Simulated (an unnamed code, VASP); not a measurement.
# Cross-check of MgO between VASP and the unnamed code

Wanted: the spread between two codes on one cell, functional and k mesh. The cell is taken from a series of VASP runs on this material, whose earlier steps may have relaxed, scaled or displaced it; both programs get it as it stands.

Calculated with the unnamed code; plane waves, with VASP 6.6.1 beside it; relaxation of cell and atoms at PBEsol and zone-centre phonons at PBE.

## Step 1: The structure

It takes space group Fm-3m (No. 225, cubic). The conventional cell has a = 4.210 Å, b = 4.210 Å, c = 4.210 Å, α = 90.00°, β = 90.00°, γ = 90.00°. Mg has 6 O at 2.11 Å nearest. Nearest to O lie 6 Mg at 2.11 Å. Farther neighbours and most contacts between anions are not listed.

## Step 2: unnamed code: relaxation of cell and atoms, PBEsol

The unnamed code runs on its default PAW (the set named soft_2) files.

The relaxed volume is the usual yardstick between codes: its relative difference is about their pressure difference at one cell divided by the bulk modulus.

The input, input.yaml:

```yaml
crystal:
  lattice:
    - [0.0, 2.105205, 2.105205]
    - [2.105205, 0.0, 2.105205]
    - [2.105205, 2.105205, 0.0]
  atoms:
    - { symbol: Mg, position: [0.0, 0.0, 0.0] }
    - { symbol: O, position: [0.5, 0.5, 0.5] }
hamiltonian:
  xc: pbesol
  pseudopotentials: { kind: paw }
kpoints:
  mp_grid: { grid: [12, 12, 12] }
scf:
  occupations: { method: gaussian, width: 0.03 }
relax:
  f_tol: 0.01
  max_steps: 60
  cell: { stress_tol: 0.05 }
output:
  forces: true
  stress: true
```

The run is started by

```console
> dft run input.yaml --threads 4 --pin off --max-ram 9216MiB --backend cpu --events-out ev --progress --plain --runs-dir out
```

Numbers of over 12 decimals in the logs are rounded to 6 here.

The program printed:

```text
Engine: dft, aarch64-unknown-linux-gnu
Pseudopotentials: kind: paw
Pseudopotential: Mg, paw, valence charge 10, recommended cutoff 420 eV (normal), Mg.paw
Pseudopotential: O, paw, valence charge 6, recommended cutoff 420 eV (normal), O.paw
Functional definition: PBEsol
  exchange = pbesol_x
  correlation = pbesol_c
Crystal: 2 atoms, lattice volume = 18.660 Å³
Basis set: ecut = 420 eV, 339 PW (Γ), exchange–correlation on 40×40×40 points (8 copies of the dense FFT grid, shifted against one another)
Bands: 12, of which v1, the nominal top of the filled ones, is band 8 counted from 1 (7 counted from 0)
Symmetry: 48 space group operations
Space group: Fm-3m (ITA 225), of the structure as read, at distance tolerance 2.7e-5 Å
k-points: 72 of 1728
Non-local potential: Mg, projectors of the file, l = 0: 3, l = 1: 2, l = 2: 1
Non-local potential: O, projectors of the file, l = 0: 2, l = 1: 2, l = 2: 1
PAW form: soft (Blöchl's): semilocal exchange-correlation on the pseudo side does not see the compensation charge
PAW frozen core: Mg, regenerated for the run's functional, and the local potential with it (the file was generated under x = pbe(κ = 0.804, μ = 0.219515), c = pbe(β = 0.066725))
PAW frozen core: O, regenerated for the run's functional, and the local potential with it (the file was generated under x = pbe(κ = 0.804, μ = 0.219515), c = pbe(β = 0.066725))
PAW one-centre angular grid: Mg, 110 points (default); XC on 64 Gauss nodes
PAW one-centre angular grid: O, 110 points (default); XC on 64 Gauss nodes
Initial density: superposition of atomic densities (neutral atoms: chi_scale 0, normalization atom), corrected by the library's trained network
Initial wavefunctions: pseudopotential atomic-orbital guess
Functional: x = pbesol(κ = 0.804, μ = 0.123457), c = pbesol(β = 0.046)
SCF iter   1: F=—  HF=-2475.880588 eV  |F-HF|=—  |Δ(HF+E_count)|=         —  Δρ=1.45e-2  dr2=3.13e-2  ethr=1.77e-3  ⟨swp⟩=5.8  Hψ=4998  notcnv=0
preconditioner: auto → none  [insulator: Δε(μ)=4.520 eV  Ē_g=18.303 eV  σ=0.030 eV  W_gap=1.00  n_scr=8 (ndim 8)  ℏωp=24.3 eV  f_vac=0.000  D(μ)=0.00/eV (n_scr^D=0)  ε∞_Penn≈2.8]
SCF iter   2: F=—  HF=-2475.872167 eV  |F-HF|=—  |Δ(HF+E_count)|=   8.42e-3  Δρ=4.13e-3  dr2=3.10e-3  ethr=1.96e-4  ⟨swp⟩=2.0  Hψ=1704  notcnv=0
SCF iter   3: F=—  HF=-2475.871393 eV  |F-HF|=—  |Δ(HF+E_count)|=   7.73e-4  Δρ=6.64e-4  dr2=4.37e-5  ethr=1.94e-5  ⟨swp⟩=2.0  Hψ=1308  notcnv=0
SCF iter   4: F=—  HF=-2475.871373 eV  |F-HF|=—  |Δ(HF+E_count)|=   2.03e-5  Δρ=1.20e-4  dr2=1.04e-6  ethr=2.73e-7  ⟨swp⟩=2.8  Hψ=1430  notcnv=0
SCF iter   5: F=—  HF=-2475.871372 eV  |F-HF|=—  |Δ(HF+E_count)|=   9.60e-7  Δρ=3.90e-5  dr2=1.14e-7  ethr=6.49e-9  ⟨swp⟩=2.0  Hψ=1170  notcnv=0
SCF iter   6: F=-2475.871372 eV  HF=-2475.871372 eV  |F-HF|=4.91e-10  |Δ(HF+E_count)|=   6.14e-8  Δρ=4.11e-6  dr2=1.63e-9  ethr=6.25e-10  ⟨swp⟩=4.0  Hψ=2753  notcnv=0
SCF 1 converged in 6 iterations: F = -2475.871372 eV  dr2 = 1.63e-9
  greatest PAW one-centre occupation: 1.000 electrons in one spin orbital (limit 2), on the Mg atom at site 0 (counted from 0), in its partial waves of l = 0
relax step   1: F+E_penalty+E_count = -2475.87137220 eV  Δ(F+E_penalty+E_count) = +0.000e0 eV  max|allowed force component| = 8.727e-30 eV/Å  Δτ_max = 0.0000 Å  P = +0.421 GPa  Ω = 18.660 Å³  (6 SCF iters, dr2 threshold 1.00e-7 eV, accepted)
[...]
relax step   2: F+E_penalty+E_count = -2475.87132971 eV  Δ(F+E_penalty+E_count) = +4.249e-5 eV  max|allowed force component| = 3.796e-30 eV/Å  Δτ_max = 0.0000 Å  P = +0.237 GPa  Ω = 18.681 Å³  energy of the carried Pulay correction = -8.481e-5 eV  (6 SCF iters, dr2 threshold 2.00e-7 eV, accepted)
[...]
relax step   3: F+E_penalty+E_count = -2475.87124002 eV  Δ(F+E_penalty+E_count) = +8.969e-5 eV  max|allowed force component| = 3.879e-30 eV/Å  Δτ_max = 0.0000 Å  P = +0.001 GPa  Ω = 18.707 Å³  energy of the carried Pulay correction = -1.942e-4 eV  (6 SCF iters, dr2 threshold 1.40e-7 eV, accepted)
[...]
relax step   4: F+E_penalty+E_count = -2475.87149831 eV  Δ(F+E_penalty+E_count) = -2.583e-4 eV  max|allowed force component| = 3.764e-30 eV/Å  Δτ_max = 0.0000 Å  P = +0.021 GPa  Ω = 18.707 Å³  stress off target by 2.10e-2 GPa  SCF on the basis re-selected at this cell (its energy is not comparable with the rows above)  (8 SCF iters)
basis re-selected at this cell: Δ(F+E_penalty+E_count) = -2.583e-4 eV, ΔP = +0.021 GPa vs the last step (what re-selecting the basis moved, of the pressure what is left beyond the Pulay correction that the steps carried, after the strain that the cell walked since its last selection, with what the two solves' SCF thresholds leave and, on support functions, any second-order correction that the steps lacked; it is no m [...]
SCF converged after 8 iterations
Free energy (F): -2475.871498 eV
Harris-Foulkes:  -2475.871498 eV  (|F-HF|=9.09e-13)
Internal energy: -2475.871498 eV  (E = F + TS)
E sigma→0 (E₀):  -2475.871498 eV
Fermi energy:    10.307413 eV
--- Per-component energies (eV) ---
  E_band       = -292.395724
  E_kinetic    = 254.943259
  E_local      = -1601.826694  (includes V_loc(G=0)·N_el)
  E_nonlocal   = 143.747269
  E_hartree    = 552.944717
  E_xc         = -103.900817
  E_vxc        = -133.877560  (∫ρ·V_xc dr)
  E_paw        = -433.089908  (= ΣΔE_a)
  E_vpaw       = -61.273946  (= ΣTr[D̂ρ^β])
  E_aug_tail   = 0.002515  (compensation charges beyond the density's cutoff)
  E_ewald      = -1288.785990
  E_core_change = 0.094150  (= ΣΔE_core)
  E_smearing   = -0.000000  (= −TS)
  E_closure    = -0.000000  (closes the sum)
  Σ components = -2475.871498   (vs F -2475.871498, Δ=0.00e0)
--- Forces (eV/Å), atoms counted from 1 ---
  atom   1  Mg    -0.00000000    -0.00000000    -0.00000000
  atom   2  O      0.00000000     0.00000000     0.00000000
  max |Σ_I F_I| component: 7.20e-30 eV/Å
--- Stress (GPa, compression-positive) ---
        0.021015      -0.000000      -0.000000
       -0.000000       0.021015      -0.000000
       -0.000000      -0.000000       0.021015
  P = ⅓ Tr σ = 0.0210 GPa (0.210 kbar)
--- Relaxed structure (3 steps of the walk, 3 accepted, 1 SCFs on fresh bases) ---
  F+E_penalty+E_count = -2475.87149831 eV   max|allowed force component| = 3.764e-30 eV/Å   (the final SCF, on the basis selected at the relaxed cell)
  cell:  # Å, volume = 18.7073 Å³
    - [0, 2.106980, 2.106980]
    - [2.106980, 0, 2.106980]
    - [2.106980, 2.106980, 0]
  atoms:
    - { symbol: Mg, position: [0, 0, 0] }
    - { symbol: O, position: [0.5, 0.5, 0.5] }
```

Wall time 1.4 s (4 threads of Arm Neoverse V1, shared host); peak memory 0.27 GiB.

## Step 3: VASP: relaxation of cell and atoms, PBEsol

The same cell, functional, mesh and smearing now go to VASP, with its own data sets and cutoff.

Lines of VASP's logs that name or quote its potential files are left out.

The input, INCAR:

```
SYSTEM = MgO
PREC = Accurate
ENCUT = 520
EDIFF = 1E-07
NELM = 100
ISMEAR = 0
SIGMA = 0.03
LREAL = .FALSE.
ALGO = Normal
GGA = PS
NBANDS = 10
LORBIT = 11
LWAVE = .FALSE.
LCHARG = .FALSE.
KPAR = 4
IBRION = 2
NSW = 50
ISIF = 3
EDIFFG = -0.002
```

The input, POSCAR:

```
MgO
1.0
    0.0000000000      2.1052050000      2.1052050000
    2.1052050000      0.0000000000      2.1052050000
    2.1052050000      2.1052050000      0.0000000000
Mg O
1 1
Direct
    0.0000000000      0.0000000000      0.0000000000
    0.5000000000      0.5000000000      0.5000000000
```

The input, KPOINTS:

```
Automatic mesh
0
Gamma
12 12 12
0 0 0
```

Potentials, in the order of the species: Mg and O (PBE family, release 64).

The run is started by

```console
> mpirun -np 4 vasp_std
```

The program printed:

```text
[banner, memory and clock lines left out]
running    4 mpi-ranks, on    1 nodes
 distrk:  each k-point on    1 cores,    4 groups
 distr:  one band on    1 cores,    1 groups

 POSCAR found type information on POSCAR MgO
 POSCAR found :  2 types and       2 ions
|                                                                             |
|               ----> ADVICE to this user running VASP <----                  |
|                                                                             |
|     You enforced a specific xc type in the INCAR file but a different       |
|     [... a line on the potential file left out ...]
|     I HOPE YOU KNOW WHAT YOU ARE DOING!                                     |
|                                                                             |

 LDA part: xc-table for (Slater+PW92), standard interpolation
 POSCAR, INCAR and KPOINTS ok, starting setup
 FFT: planning ... GRIDC
 FFT: planning ... GRID_SOFT
 FFT: planning ... GRID
 WAVECAR not read
 entering main loop
       N       E                     dE             d eps       ncg     rms          rms(c)
DAV:   1     0.132225241570E+02    0.13223E+02   -0.45847E+03  1648   0.706E+02
DAV:   2    -0.133593831002E+02   -0.26582E+02   -0.26004E+02  1636   0.141E+02
DAV:   3    -0.138973084928E+02   -0.53793E+00   -0.53757E+00  1750   0.183E+01
DAV:   4    -0.138984293137E+02   -0.11208E-02   -0.11208E-02  1608   0.922E-01
DAV:   5    -0.138984326493E+02   -0.33357E-05   -0.33357E-05  1628   0.499E-02    0.667E+00
DAV:   6    -0.125497179442E+02    0.13487E+01   -0.78794E+00  1468   0.165E+01    0.220E+00
DAV:   7    -0.125260757534E+02    0.23642E-01   -0.44456E-02  1544   0.212E+00    0.129E+00
DAV:   8    -0.125127627730E+02    0.13313E-01   -0.22234E-02  1462   0.186E+00    0.194E-01
DAV:   9    -0.125125801645E+02    0.18261E-03   -0.21036E-04  1650   0.113E-01    0.132E-01
DAV:  10    -0.125125213095E+02    0.58855E-04   -0.36258E-04  1524   0.155E-01    0.570E-03
DAV:  11    -0.125125222613E+02   -0.95180E-06   -0.41444E-06  1552   0.154E-02    0.318E-03
DAV:  12    -0.125125227299E+02   -0.46861E-06   -0.91942E-08  1188   0.361E-03    0.433E-04
DAV:  13    -0.125125227854E+02   -0.55479E-07   -0.14970E-08   792   0.984E-04
   1 F= -.12512523E+02 E0= -.12512523E+02  d E =-.125125E+02
 curvature:   0.00 expect dE= 0.000E+00 dE for cont linesearch  0.000E+00
 trial: gam= 0.00000 g(F)=  0.753E-62 g(S)=  0.603E-05 ort = 0.000E+00 (trialstep = 0.100E+01)
 search vector abs. value=  0.603E-05
 bond charge predicted
       N       E                     dE             d eps       ncg     rms          rms(c)
DAV:   1    -0.125125485186E+02   -0.25789E-04   -0.47145E-04  1480   0.185E-01    0.367E-02
DAV:   2    -0.125125254915E+02    0.23027E-04   -0.15266E-04  1498   0.767E-02    0.367E-03
DAV:   3    -0.125125248522E+02    0.63933E-06   -0.16478E-06  1502   0.127E-02    0.211E-03
DAV:   4    -0.125125248531E+02   -0.95531E-09   -0.12737E-07   778   0.315E-03
   2 F= -.12512525E+02 E0= -.12512525E+02  d E =-.206772E-05
 trial-energy change:   -0.000002  1 .order   -0.000002   -0.000006    0.000002
 step:   0.7960(harm=  0.7960)  dis= 0.00000  next Energy=   -12.512525 (dE=-0.240E-05)
 reached required accuracy - stopping structural energy minimisation
```

From OUTCAR (step 3):

```text
ion  position               nearest neighbor table
   1  0.000  0.000  0.000-   2 2.11   2 2.11   2 2.11   2 2.11   2 2.11   2 2.11
   2  0.500  0.500  0.500-   1 2.11   1 2.11   1 2.11   1 2.11   1 2.11   1 2.11

  LATTYP: Found a face centered cubic cell.
 ALAT       =     4.2104100000

 Subroutine GETGRP returns: Found 48 space group operations
 (whereof 48 operations were pure point group operations)

The static configuration has the point symmetry O_h .

 Found     72 irreducible k-points:

   k-points           NKPTS =     72   k-points in BZ     NKDIM =     72   number of bands    NBANDS=     10

   dimension x,y,z NGX =    24 NGY =   24 NGZ =   24
   dimension x,y,z NGXF=    48 NGYF=   48 NGZF=   48

   ENCUT  =  520.0 eV  38.22 Ry    6.18 a.u.   5.54  5.54  5.54*2*pi/ulx,y,z

   NELECT =       8.0000    total number of electrons

 k-points in reciprocal lattice and weights: Automatic mesh
   0.00000000  0.00000000  0.00000000       0.001
   0.08333333  0.00000000  0.00000000       0.005
   0.16666667  0.00000000  0.00000000       0.005
   0.25000000  0.00000000  0.00000000       0.005
   0.33333333  0.00000000  0.00000000       0.005
   0.41666667  0.00000000  0.00000000       0.005
   0.50000000  0.00000000  0.00000000       0.002
   0.08333333  0.08333333  0.00000000       0.003
   0.16666667  0.08333333  0.00000000       0.014
[...]
-0.33333333  0.50000000  0.16666667       0.007
  -0.25000000  0.50000000  0.25000000       0.003

 average (electrostatic) potential at core
       1 -34.6499       2 -69.5498

 E-fermi :   3.3347

 k-point     1 :       0.0000    0.0000    0.0000
  band No.  band energies     occupation
      1     -14.1343      2.00000
      2       3.0811      2.00000
      3       3.0811      2.00000
      4       3.0811      2.00000
      5       7.7332      0.00000
      6      18.7234      0.00000
      7      18.7234      0.00000
      8      18.7234      0.00000
      9      22.5706      0.00000
    ...

 k-point     2 :       0.0833    0.0000    0.0000
  band No.  band energies     occupation
      1     -14.0588      2.00000
      2       2.6010      2.00000
      3       3.0326      2.00000
      4       3.0326      2.00000
      5       8.1935      0.00000
      6      17.7533      0.00000
      7      18.8953      0.00000
      8      18.8953      0.00000
      9      23.8639      0.00000
    ...

 k-point     3 :       0.1667    0.0000    0.0000
  band No.  band energies     occupation
      1     -13.8447      2.00000
      2       1.5469      2.00000
      3       2.9034      2.00000
      4       2.9034      2.00000
      5       9.1614      0.00000
      6      16.3823      0.00000
      7      19.3029      0.00000
      8      19.3029      0.00000
      9      23.1775      0.00000
    ...

  Total        0.0023400      0.0023400      0.0023400      0.0000000      0.0000000      0.0000000
  in kB        0.2010520      0.2010520      0.2010520      0.0000000      0.0000000      0.0000000
  external PRESSURE =       0.2010520 kB  Pullay stress =       0.0000000 kB

  energy-cutoff  :      520.00
  volume of cell :       18.65
      direct lattice vectors                 reciprocal lattice vectors
     0.000000000  2.104741426  2.104741426    -0.237558873  0.237558873  0.237558873
     2.104741426 -0.000000000  2.104741426     0.237558873 -0.237558873  0.237558873
     2.104741426  2.104741426 -0.000000000     0.237558873  0.237558873 -0.237558873

 POSITION                                       TOTAL-FORCE (eV/Angst)
 -----------------------------------------------------------------------------------
      2.10474      4.20948      2.10474         0.000000      0.000000     -0.000000
      2.10474      2.10474      2.10474        -0.000000     -0.000000      0.000000
 -----------------------------------------------------------------------------------
    total drift:                                0.000000     -0.000000      0.000000

  FREE ENERGIE OF THE ION-ELECTRON SYSTEM (eV)
  ---------------------------------------------------
  free  energy   TOTEN  =       -12.5125248531 eV

  energy  without entropy=      -12.5125248531  energy(sigma->0) =      -12.51252485

 reached required accuracy - stopping structural energy minimisation

 total charge
# of ion       s       p       d       tot
------------------------------------------
    1        0.150   0.182   0.080   0.412
    2        1.537   3.542   0.000   5.079
--------------------------------------------------
tot          1.688   3.724   0.080   5.492

[... 3 further parts left out ...]
```

## Step 4: Differences

Known differences besides the potentials themselves: both relaxations stop at a tolerance, which leaves soft axes loose, and VASP keeps its plane-wave basis; the data sets hold 16 valence electrons in the unnamed code (default PAW (the set named soft_2) files) and 8 in VASP; the cutoff is 420 eV in the unnamed code and 520 eV in VASP; the unnamed code makes its cores anew for this functional, VASP keeps those of its PBE data sets; VASP leaves aspherical gradient terms in its spheres out (LASPH is not set), the unnamed code keeps them; the unnamed code adds a Pulay correction to the stress that steers its cell, VASP none. Total energies have different zeros and are not compared.

The two programs side by side:

```tsv
quantity	unnamed code	VASP	difference
volume (Å³)	18.71	18.65	+0.32 %
edge a after relaxation, in the typed setting (Å)	2.980	2.977	+0.10 %
```

The walks stopped with 0.02 GPa left in the unnamed code and 0.02 GPa in VASP; each walk ends within a tolerance, so the volume difference is uncertain by about these residues over the bulk modulus, most in soft cells.

(Continued in part 2 of 2.)

[Lines on the potential files, build, host, timing and source positions are cut from VASP's logs without a mark.]

[Logs are printed without paths, hosts, clocks, repeated set-up lines and the standing remarks that a program may print on its own settings, such as how far it seeks lower states.]

[Hosts, paths, dates, database ids (printed as entryN), source tags and the programs' standing remarks are cut or masked in the printed files.]
